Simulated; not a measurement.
# YAlB in the AlB2 type: Migdal–Eliashberg transition temperature, part 2 of 2

Wanted: λ, ω_log and Tc of YAlB in the AlB2 type. The cell shown first is a relaxed one, from steps not shown here.

DFT PBE, scalar-relativistic, plane waves, PAW.

So far, coupling constant λ: step 2 (resistivity: q 3×3×2, k 6×6×6, scattering 12×12×8) 0.434.

The structure was built from a prototype and need not be the compound's stable phase.

## Step 3: Coupling and resistivity: scattering mesh 18×18×12

The next rung changes the scattering mesh, which samples the Fermi surface.

input.yaml

```yaml
crystal:
  lattice:
    - [3.7761900786, 0.0, 0.0]
    - [-1.8880950393, 3.2702765376, 0.0]
    - [0.0, 0.0, 4.0736497514]
  atoms:
    - { symbol: "Y", position: [0.0, 0.0, 0.0] }
    - { symbol: B, position: [0.3333333333, 0.6666666667, 0.5] }
    - { symbol: Al, position: [0.6666666667, 0.3333333333, 0.5] }
kpoints:
  mp_grid: { grid: [6, 6, 6] }
hamiltonian:
  xc: pbe
scf:
  occupations: { method: methfessel_paxton, width: 0.2 }
output:
  eigenvalues: true
phonons:
  method: dfpt
  qmesh: [3, 3, 2]
  temperatures: { t_max: 1000, t_step: 50 }
  qpath:
    path:
      - [[0.0, 0.0, 0.0], [0.5, 0.0, 0.0], [0.33333333, 0.33333333, 0.0], [0.0, 0.0, 0.0], [0.0, 0.0, 0.5], [0.5, 0.0, 0.5], [0.33333333, 0.33333333, 0.5], [0.0, 0.0, 0.5]]
      - [[0.5, 0.0, 0.5], [0.5, 0.0, 0.0]]
      - [[0.33333333, 0.33333333, 0.5], [0.33333333, 0.33333333, 0.0]]
    npoints: 10
  electrical_resistivity:
    mesh: [18, 18, 12]
    temperatures: [20.0, 50.0, 77.0, 100.0, 150.0, 200.0, 300.0, 400.0, 600.0, 800.0]
  superconductivity: { mesh: [18, 18, 12] }
```

Run with:

```sh
$ dft run input.yaml --threads 4 --pin off --max-ram 10240MiB --backend cpu --events-out ev --progress --plain --runs-dir out
```

Numbers of over 12 decimals in the logs are rounded to 6 here.

The program printed:

```text
[...]
Crystal: 3 atoms, lattice volume = 50.306 Å³
Basis set: ecut = 420 eV, 985 PW (Γ), exchange–correlation on 54×54×60 points (8 copies of the dense FFT grid, shifted against one another)
Bands: 13, of which v1, the nominal top of the filled ones, is band 9 counted from 1 (8 counted from 0)
Symmetry: 12 space group operations
k-points: 28 of 216 (time reversal used)
[...]
SCF iter   1: F=—  HF=-4543.274159 eV  |F-HF|=—  |Δ(HF+E_count)|=         —  Δρ=2.34e-3  dr2=4.90e-3  ethr=1.77e-3  ⟨swp⟩=5.1  Hψ=1941  notcnv=0
[...]
SCF iter   7: F=-4543.272783 eV  HF=-4543.272783 eV  |F-HF|=0.00e0  |Δ(HF+E_count)|=  1.38e-10  S|Δr|=    0.00e0  Δρ=6.86e-8  dr2=1.24e-12  ethr=1.00e-12  ⟨swp⟩=5.4  Hψ=1464  notcnv=0
SCF 1 converged in 7 iterations: F = -4543.272783 eV  dr2 = 1.24e-12
[...]
NSCF: frozen V_eff on 28 k-points
[...]
SCF iter   1: F=—  HF=-4543.274159 eV  |F-HF|=—  |Δ(HF+E_count)|=         —  Δρ=2.34e-3  dr2=4.90e-3  ethr=1.77e-3  ⟨swp⟩=5.1  Hψ=1941  notcnv=0
[...]
SCF iter   7: F=-4543.272783 eV  HF=-4543.272783 eV  |F-HF|=9.09e-13  |Δ(HF+E_count)|=  1.35e-10  S|Δr|=    0.00e0  Δρ=6.81e-8  dr2=1.23e-12  ethr=1.00e-12  ⟨swp⟩=3.0  Hψ=867  notcnv=0
SCF 2 converged in 7 iterations: F = -4543.272783 eV  dr2 = 1.23e-12
[...]
SCF converged after 7 iterations
[...]
Free energy (F): -4543.272783 eV
[...]
Internal energy: -4543.274345 eV  (E = F + TS)
E sigma→0 (E₀):  -4543.273173 eV
Entropy (-TS):   0.001562 eV (0.521 meV/atom)
Fermi energy:    9.494676 eV
[...]
--- Band table (eV; the first three rows and the last of 28) ---
  k-point 0: bands = [... 5 lower, 8.8869, 8.9017, 8.9017, 9.0346, 12.6953, 13.2559, 13.2559, 13.4591]
  k-point 1: bands = [... 5 lower, 7.3029, 9.0560, 9.0560, 10.5122, 12.1794, 12.1794, 12.9628, 13.6581]
  k-point 2: bands = [... 5 lower, 5.8065, 9.4278, 9.4278, 11.4616, 11.4616, 11.9715, 12.5980, 12.5980]
  k-point 27: bands = [... 5 lower, 4.3844, 6.9793, 8.3616, 8.6828, 13.4545, 14.1580, 14.4133, 15.2453]
[...]
ASR residual: 5.100e-5 → 0.000e0 eV/Å²; symmetrization residual: 1.980e-7 eV/Å²
  ASR residual per site (eV/Å²): 5.10e-5 4.42e-5 3.67e-5
  Γ frequencies (cm⁻¹): 0.00 0.00 0.00 198.51 247.08 247.08 323.20 567.82 567.82
--- Phonons (arbitrary-q DFPT): 6 irreducible q on the 3×3×2 mesh ---
[...]
interpolated dispersion: 93 rows × 9 modes
[...]
--- Electrical resistivity: potentials and phonons of a 3×3×2 supercell ---
[...]
at the Fermi level of each mesh (of a tensor a third of its trace):
[...]
18×18×12                     0.6124              4.5482    0.4505    0.4806          23.363
          9×9×6                     0.5755              4.1102    0.4158    0.4503          23.341
  resistivity on the deck's mesh, µΩ·cm:
[...]
20.00     7.5101e-3              no     7.1813e-3     7.1813e-3     8.1678e-3       2.1303e-2         8.9200e-3
     50.00     7.2089e-1              no     6.7077e-1     6.7077e-1     8.2111e-1        1.0211e0         6.8813e-1
     77.00      2.5785e0              no      2.3641e0      2.3641e0      3.0075e0        3.0579e0          2.4015e0
    100.00      4.6770e0              no      4.2465e0      4.2465e0      5.5380e0        5.1993e0          4.3524e0
    150.00      9.8104e0              no      8.8223e0      8.8224e0      1.1786e1        1.0276e1          9.1757e0
    200.00      1.5079e1              no      1.3547e1      1.3547e1      1.8142e1        1.5470e1          1.4157e1
    300.00      2.5430e1              no      2.2903e1      2.2903e1      3.0485e1        2.5741e1          2.3959e1
    400.00      3.5512e1              no      3.2034e1      3.2034e1      4.2469e1        3.5813e1          3.3505e1
    600.00      5.5292e1              no      4.9877e1      4.9877e1      6.6122e1        5.5668e1          5.2220e1
    800.00      7.4980e1              no      6.7531e1      6.7531e1      8.9878e1        7.5489e1          7.0839e1
[...]
vibrations of 18 cells: unjudged by the run; compare a larger repeat
[...]
--- Superconductivity: potentials and phonons of a 3×3×2 supercell ---
           mesh         λ    ħω_log (meV)  μ* declared at (meV)
       18×18×12    0.4505          23.363               30.296
          9×9×6    0.4158          23.341               30.210
  λ by the species' shares of the modes' patterns: Y 0.1986, B 0.1399, Al 0.1121
[...]
0.08      2.966         3.031         2.726         2.750         2.797         2.849          2.849
      0.10      2.103         2.145         1.881         1.896         1.945         1.980          1.981
      0.12      1.406         1.431         1.230         1.238         1.285         1.308          1.309
      0.13      1.118         1.138         0.971         0.977         1.021         1.039          1.040
      0.14      0.871         0.885         0.752         0.756         0.797         0.811          0.813
      0.16      0.488         0.496         0.423         0.425         0.458         0.465          0.467
      0.20      0.097         0.098    none_found    none_found         0.110         0.111          0.113
  none_found: no transition down to 0.1 K
[...]
vibrations of 18 cells: unjudged by the run; compare a larger repeat
[...]
```

Wall time 4.1 min (4 threads of Arm Neoverse V1, shared host); peak memory 2.6 GiB; 16 min of CPU time.

Numbers from this step:

```yaml
resistivity_at_300_k: 25.43 μΩ cm, mean of the axes
coupling_constant_lambda: 0.4505
density_of_states_at_the_fermi_level: 0.6124 states/eV a spin and cell
log_mean_phonon_energy_omega_log: 23.36 meV
transport_coupling_constant_lambda_tr: 0.4431, 0.4431, 0.5555 (xx, yy, zz)
drude_plasma_energy: 4.589, 4.589, 4.465 eV (xx, yy, zz)
resistivity_times_mean_free_path: 13.45, 13.45, 14.49 × 10⁻¹⁶ Ω m² (xx, yy, zz)
second_moment_phonon_energy_omega: 30.30 meV
```

An empty cell: under 1 mK by a formula, or no transition down to the floor of the Eliashberg search. Transition temperatures:

```csv
μ*,McMillan Tc (K),Allen–Dynes Tc (K),isotropic Fermi-surface Tc (K),isotropic full bandwidth Tc (K),anisotropic Fermi-surface Tc (K),anisotropic full bandwidth Tc (K),anisotropic narrow window Tc (K)
0.08,2.97,3.03,2.73,2.75,2.8,2.85,2.85
0.1,2.1,2.14,1.88,1.9,1.94,1.98,1.98
0.12,1.41,1.43,1.23,1.24,1.28,1.31,1.31
0.13,1.12,1.14,0.971,0.977,1.02,1.04,1.04
0.14,0.871,0.885,0.752,0.756,0.797,0.811,0.813
0.16,0.488,0.496,0.423,0.425,0.458,0.465,0.467
0.2,0.0972,0.0985,-,-,0.11,0.111,0.113
```

Between step 2 and this run (scattering mesh 18×18×12) the value for the coupling constant λ moves from 0.434 to 0.451 (+4 %).

## Step 4: Coupling and resistivity: q 3×3×2, k 9×9×8, scattering 12×12×12

The next rung changes the k mesh of the density and its response; the scattering mesh, which samples the Fermi surface.

Changes to input.yaml since step 3:

```diff
@@ -10,3 +10,3 @@
 kpoints:
-  mp_grid: { grid: [6, 6, 6] }
+  mp_grid: { grid: [9, 9, 8] }
 hamiltonian:
@@ -28,4 +28,4 @@
   electrical_resistivity:
-    mesh: [18, 18, 12]
+    mesh: [12, 12, 12]
     temperatures: [20.0, 50.0, 77.0, 100.0, 150.0, 200.0, 300.0, 400.0, 600.0, 800.0]
-  superconductivity: { mesh: [18, 18, 12] }
+  superconductivity: { mesh: [12, 12, 12] }
```

The program printed:

```text
[...]
Crystal: 3 atoms, lattice volume = 50.306 Å³
Basis set: ecut = 420 eV, 985 PW (Γ), exchange–correlation on 54×54×60 points (8 copies of the dense FFT grid, shifted against one another)
Bands: 13, of which v1, the nominal top of the filled ones, is band 9 counted from 1 (8 counted from 0)
Symmetry: 12 space group operations
k-points: 60 of 648 (time reversal used)
[...]
SCF iter   1: F=—  HF=-4543.275149 eV  |F-HF|=—  |Δ(HF+E_count)|=         —  Δρ=2.31e-3  dr2=4.51e-3  ethr=1.77e-3  ⟨swp⟩=5.2  Hψ=4177  notcnv=0
[...]
SCF iter   8: F=-4543.273760 eV  HF=-4543.273760 eV  |F-HF|=2.73e-12  |Δ(HF+E_count)|=  2.18e-11  S|Δr|=    0.00e0  Δρ=1.50e-7  dr2=6.42e-12  ethr=1.00e-12  ⟨swp⟩=4.3  Hψ=3596  notcnv=0
SCF 1 converged in 8 iterations: F = -4543.273760 eV  dr2 = 6.42e-12
[...]
WARN: eigensolver did not converge in 2 slots of this pass, the one above among them; of largest residual over every band (k=6): 1 band(s) unlocked (lowest unlocked band 12, counted from 0; max residual 1.95e-5 eV among the unlocked bands, 1.95e-5 eV over every band); of lowest unlocked band (k=5): band 12
[...]
SCF iter   1: F=—  HF=-4543.275149 eV  |F-HF|=—  |Δ(HF+E_count)|=         —  Δρ=2.31e-3  dr2=4.51e-3  ethr=1.77e-3  ⟨swp⟩=5.2  Hψ=4177  notcnv=0
[...]
SCF iter   8: F=-4543.273760 eV  HF=-4543.273760 eV  |F-HF|=3.64e-12  |Δ(HF+E_count)|=  2.18e-11  S|Δr|=    0.00e0  Δρ=1.50e-7  dr2=6.41e-12  ethr=1.00e-12  ⟨swp⟩=2.0  Hψ=2267  notcnv=0
SCF 2 converged in 8 iterations: F = -4543.273760 eV  dr2 = 6.41e-12
[...]
SCF converged after 8 iterations
[...]
Free energy (F): -4543.273760 eV
[...]
Internal energy: -4543.274313 eV  (E = F + TS)
E sigma→0 (E₀):  -4543.273898 eV
Entropy (-TS):   0.000553 eV (0.184 meV/atom)
Fermi energy:    9.563997 eV
[...]
--- Band table (eV; the first three rows and the last of 60) ---
  k-point 0: bands = [... 5 lower, 8.8902, 8.9035, 8.9035, 9.0387, 12.6973, 13.2557, 13.2557, 13.4536]
  k-point 1: bands = [... 5 lower, 7.7227, 8.9916, 8.9916, 10.1371, 12.4483, 12.4483, 12.8518, 13.7785]
  k-point 2: bands = [... 5 lower, 6.5121, 9.2306, 9.2306, 11.2543, 11.7284, 11.7284, 13.1832, 13.1832]
  k-point 59: bands = [... 5 lower, 4.3828, 6.9723, 8.3686, 8.6918, 13.4530, 14.1537, 14.4101, 15.2501]
[...]
ASR residual: 1.372e-4 → 0.000e0 eV/Å²; symmetrization residual: 2.121e-7 eV/Å²
  ASR residual per site (eV/Å²): 1.37e-4 8.19e-6 3.88e-5
  Γ frequencies (cm⁻¹): 0.00 0.00 0.00 187.43 242.01 242.01 322.95 572.70 572.70
--- Phonons (arbitrary-q DFPT): 6 irreducible q on the 3×3×2 mesh ---
[...]
interpolated dispersion: 93 rows × 9 modes
[...]
--- Electrical resistivity: potentials and phonons of a 3×3×2 supercell ---
[...]
at the Fermi level of each mesh (of a tensor a third of its trace):
[...]
12×12×12                     0.6163              4.4931    0.4503    0.4819          23.376
          6×6×6                     0.5769              3.7561    0.4037    0.4478          23.614
          3×3×3                     1.2649              4.2791    0.8188    0.9635          24.760
  resistivity on the deck's mesh, µΩ·cm:
[...]
20.00     7.6143e-3              no     7.3198e-3     7.3198e-3     8.2035e-3       2.1795e-2         8.9710e-3
     50.00     7.3020e-1              no     6.8855e-1     6.8855e-1     8.1349e-1        1.0370e0         6.9830e-1
     77.00      2.6123e0              no      2.4282e0      2.4282e0      2.9806e0        3.0974e0          2.4362e0
    100.00      4.7349e0              no      4.3579e0      4.3579e0      5.4890e0        5.2607e0          4.4120e0
    150.00      9.9204e0              no      9.0401e0      9.0401e0      1.1681e1        1.0387e1          9.2908e0
    200.00      1.5241e1              no      1.3875e1      1.3875e1      1.7973e1        1.5633e1          1.4328e1
    300.00      2.5699e1              no      2.3462e1      2.3462e1      3.0175e1        2.6014e1          2.4246e1
    400.00      3.5897e1              no      3.2840e1      3.2840e1      4.2010e1        3.6200e1          3.3916e1
    600.00      5.5940e1              no      5.1227e1      5.1227e1      6.5364e1        5.6310e1          5.2905e1
    800.00      7.5937e1              no      6.9492e1      6.9491e1      8.8829e1        7.6438e1          7.1839e1
[...]
vibrations of 18 cells: unjudged by the run; compare a larger repeat
[...]
--- Superconductivity: potentials and phonons of a 3×3×2 supercell ---
           mesh         λ    ħω_log (meV)  μ* declared at (meV)
       12×12×12    0.4503          23.376               30.325
          6×6×6    0.4037          23.614               30.602
          3×3×3    0.8188          24.760               31.839
  λ by the species' shares of the modes' patterns: Y 0.1994, B 0.1401, Al 0.1107
[...]
0.08      2.964         3.029         2.723         2.701         2.805         2.748          2.749
      0.10      2.101         2.143         1.879         1.863         1.952         1.911          1.913
      0.12      1.404         1.429         1.228         1.217         1.291         1.262          1.265
      0.13      1.117         1.136         0.969         0.960         1.027         1.003          1.005
      0.14      0.869         0.884         0.751         0.743         0.803         0.783          0.786
      0.16      0.487         0.495         0.422         0.417         0.462         0.449          0.452
      0.20      0.097         0.098    none_found    none_found         0.112         0.107          0.109
  none_found: no transition down to 0.1 K
[...]
vibrations of 18 cells: unjudged by the run; compare a larger repeat
[...]
```

The job ended after 4.9 min (4 threads; peak memory 2.6 GiB; 19 min of CPU time).

Numbers from this step:

- zero point energy: 0.1624 eV/cell
- highest frequency, solved or plainly interpolated: 586.4 cm⁻¹
- Debye temperature (second moment): 618 K
- resistivity at 300 K: 25.7 μΩ cm, mean of the axes
- coupling constant λ: 0.4503
- density of states at the Fermi level: 0.6163 states/eV a spin and cell
- log mean phonon energy ħω_log: 23.38 meV
- transport coupling constant λ_tr: 0.446, 0.446, 0.5538 (xx, yy, zz)
- Drude plasma energy: 4.516, 4.516, 4.447 eV (xx, yy, zz)
- resistivity times mean free path: 13.97, 13.97, 14.32 × 10⁻¹⁶ Ω m² (xx, yy, zz)
- second-moment phonon energy ħω₂: 30.32 meV

An empty cell: under 1 mK by a formula, or no transition down to the floor of the Eliashberg search. Transition temperatures:

```csv
μ*,McMillan Tc (K),Allen–Dynes Tc (K),isotropic Fermi-surface Tc (K),isotropic full bandwidth Tc (K),anisotropic Fermi-surface Tc (K),anisotropic full bandwidth Tc (K),anisotropic narrow window Tc (K)
0.08,2.96,3.03,2.72,2.7,2.81,2.75,2.75
0.1,2.1,2.14,1.88,1.86,1.95,1.91,1.91
0.12,1.4,1.43,1.23,1.22,1.29,1.26,1.26
0.13,1.12,1.14,0.969,0.96,1.03,1,1.01
0.14,0.869,0.884,0.751,0.743,0.803,0.783,0.786
0.16,0.487,0.495,0.422,0.417,0.462,0.449,0.452
0.2,0.0969,0.0981,-,-,0.112,0.107,0.109
```

The Eliashberg function α²F has structure finer than the step of the table below, so its rows give means over 2 meV, whole bins alone (the curve runs from 0.283 to 72.2 meV). Peaks (meV: height): α²F 16.1: 0.270, 17.8: 0.350, 19.0: 0.352, 30.3: 0.267, 34.3: 0.565, 70.5: 0.322; α²F tr 16.1: 0.311, 17.8: 0.380, 19.0: 0.409, 30.3: 0.243, 34.3: 0.529, 71.1: 0.317.

The Eliashberg function α²F by phonon energy; means over each step:

```csv
phonon energy (meV),α²F,α²F tr
2,1.1e-5,0
4,2.9e-4,8.9e-5
6,0.00160,0.00129
8,0.00609,0.00817
10,0.0189,0.0277
12,0.0810,0.0961
14,0.168,0.184
16,0.203,0.232
18,0.254,0.281
20,0.0865,0.0908
22,0.0999,0.106
24,0.0797,0.0881
26,0.0998,0.106
28,0.179,0.184
30,0.240,0.216
32,0.118,0.122
34,0.427,0.415
36,0.195,0.218
38,0.0465,0.0513
40,0.0199,0.0177
42,0.0173,0.0150
44,0.0280,0.0250
46,0.0327,0.0294
48,0.00199,0.00210
50,0,0
52,0,0
54,0,0
56,0,0
58,0,0
60,0,0
62,0.00662,0.00859
64,0.0462,0.0551
66,0.0978,0.109
68,0.130,0.133
70,0.211,0.210
```

The Eliashberg function α²F has structure finer than the step of the table below, so its rows give means over 2.5 meV, whole bins alone (the curve runs from 0.283 to 72.2 meV). Peaks (meV: height): α²F 17.84: 0.350, 18.97: 0.352, 34.26: 0.565, 70.50: 0.322; Y 13.31: 0.169, 16.14: 0.240, 17.84: 0.324, 18.97: 0.339; B 21.23: 0.123, 29.73: 0.210, 67.66: 0.118, 70.50: 0.255; Al 34.26: 0.441, 70.50: 0.067.

The Eliashberg function α²F by phonon energy; means over each step:

```csv
phonon energy (meV),α²F,Y,B,Al
2.5,4.0e-5,1.6e-5,0,1.4e-6
5.0,7.9e-4,5.9e-4,4.6e-5,1.7e-4
7.5,0.00454,0.00347,2.2e-4,8.4e-4
10.0,0.0200,0.0161,5.6e-4,0.00329
12.5,0.117,0.0970,0.00227,0.0174
15.0,0.175,0.152,0.00453,0.0181
17.5,0.244,0.224,0.0109,0.00874
20.0,0.104,0.0779,0.0240,0.00232
22.5,0.0944,0.00489,0.0844,0.00515
25.0,0.0854,0.00308,0.0772,0.00512
27.5,0.157,0.00589,0.139,0.0119
30.0,0.229,0.0148,0.174,0.0407
32.5,0.175,0.0213,0.0315,0.122
35.0,0.367,0.0434,0.0336,0.290
37.5,0.0683,0.00736,0.00670,0.0542
40.0,0.0207,0.00175,0.00277,0.0162
42.5,0.0187,9.9e-4,0.00195,0.0157
45.0,0.0373,0.00181,0.00153,0.0340
47.5,0.00647,4.0e-4,1.7e-4,0.00588
50.0,0,0,0,0
52.5,0,0,0,0
55.0,0,0,0,0
57.5,0,0,0,0
60.0,0,0,0,0
62.5,0.0145,0,0.0139,5.8e-4
65.0,0.0714,6.8e-5,0.0644,0.00686
67.5,0.127,1.0e-4,0.103,0.0238
70.0,0.203,1.8e-4,0.164,0.0382
```

Anisotropic full-bandwidth solution, weighted at the Fermi level. Gaps:

```csv
mu*,T (K),mean gap (meV),5 % (meV),95 % (meV),mean Z
0.1,0.478,0.287,0.261,0.351,1.45
0.1,0.955,0.274,0.249,0.336,1.45
0.1,1.43,0.222,0.202,0.271,1.45
0.1,1.72,0.15,0.136,0.183,1.45
0.13,0.251,0.15,0.134,0.188,1.45
0.13,0.501,0.143,0.128,0.179,1.45
0.13,0.752,0.115,0.103,0.144,1.45
0.13,0.903,0.078,0.0697,0.0974,1.45
0.16,0.112,0.0665,0.0582,0.0857,1.45
0.16,0.225,0.0635,0.0555,0.0817,1.45
0.16,0.337,0.0511,0.0447,0.0657,1.45
0.16,0.404,0.0346,0.0302,0.0443,1.45
```

dTc/da2F against phonon energy:

```csv
phonon energy (meV),dTc/da2F (K/meV)
4,-
6,3.15
8,2.63
10,2.27
12,1.98
14,1.77
16,1.58
18,1.44
20,1.32
22,1.21
24,1.12
26,1.04
28,0.972
30,0.910
32,0.855
34,0.805
36,0.761
38,0.720
40,0.684
42,0.650
44,0.618
46,0.590
48,0.564
50,0.539
52,0.517
54,0.496
56,0.476
58,0.458
60,0.441
62,0.425
64,0.410
66,0.396
68,0.382
70,0.369
72,0.357
```

Table of share of the Fermi-level states by lambda of a state:

```csv
lambda of a state,share of the Fermi-level states
0.370,0.0069
0.383,0.0107
0.395,0.011
0.407,0.0732
0.419,0.106
0.431,0.217
0.443,0.208
0.455,0.0989
0.467,0.141
0.479,0.0262
0.491,0.0201
0.504,0.0193
0.516,2.0e-4
0.528,2.0e-4
0.540,0.0031
0.552,0.0141
0.564,0.0175
0.576,0
0.588,0.0023
0.600,0
0.613,0.0231
0.625,0
0.637,0.0017
0.649,3.0e-4
```

## Step 5: Results

| Property | Result |
| --- | --- |
| meshes | q 3×3×2, k 9×9×8, scattering 12×12×12 |
| coupling constant λ | 0.450 |
| log mean phonon energy ħω_log | 23.4 meV |
| Allen–Dynes Tc at μ* = 0.1 | 2.14 K |
| Allen–Dynes Tc at μ* = 0.13 | 1.14 K |
| anisotropic Eliashberg Tc at μ* = 0.1 | 1.91 K |
| anisotropic Eliashberg Tc at μ* = 0.13 | 1 K |

In the last run (PBE, q 3×3×2, k 9×9×8, scattering 12×12×12), with λ = 0.45 and ħω_log = 23.4 meV, Tc at μ* = 0.13 is 1.1 K by McMillan's formula, 1.1 K by Allen and Dynes's and 1 K by the anisotropic Eliashberg equations. Raising μ* from 0.10 to 0.16 lowers the Allen–Dynes value from 2.1 to 0.49 K. The mean gap at a quarter of Tc gives 2Δ/k_B Tc = 3.48, against 3.53 in weak-coupling theory. The gap spreads from 0.13 to 0.19 meV over nine tenths of the Fermi surface. By the run's own test λ is not converged in the fine mesh: it moves by 10 % between the two finest, and by up to 15 % in the other runs. The run's transport test calls it not converged in the mesh; ρ(300 K) moves by 53 % in the component that moves most. Over the runs, λ takes the values 0.434, 0.451 and 0.450, in the order shown. The structure is a hand-built model. The compound is a prototype filled by a generator; whether it can be made, and whether it orders so, was not tested. μ* is a typed number, phonons are harmonic, and spin fluctuations are left out; at μ* = 0.13 McMillan's formula turns 1 % in λ into about 6.1 % in Tc.

[Logs are printed without paths, hosts, clocks, repeated set-up lines and the standing remarks that a program may print on its own settings, such as how far it seeks lower states.]

[Hosts, paths, dates, database ids (printed as entryN), source tags and the programs' standing remarks are cut or masked in the printed files.]
